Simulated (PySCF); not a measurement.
Gas-phase reaction: Au2 + 2 HF → 2 AuF + 2 H

Computed with PySCF and rigid-rotor harmonic-oscillator thermochemistry at 1 bar. † marks an energy on the PBE0/def2-TZVP geometry and frequencies; other levels use their own. Open shells (unrestricted): H (multiplicity 2); the rest are closed-shell singlets. B3LYP is the form with VWN-RPA correlation. Au: scalar-relativistic def2 core potential, no spin-orbit coupling.

PBE/def2-SVP gives ΔH°(298 K) = 684 kJ.

Problem. What do r2SCAN/def2-TZVP†, PBE0/def2-QZVP†, B3LYP/def2-TZVP† give?

Solution. r2SCAN/def2-TZVP†: 738 kJ; PBE0/def2-QZVP†: 753 kJ; B3LYP/def2-TZVP†: 755 kJ. For scale, ΔH°(298 K) is 684 kJ at this level, 728 kJ at ωB97M-V/def2-TZVP†, and runs from 614 to 820 kJ over the 18 levels computed († marks an energy on the PBE0/def2-TZVP geometry).
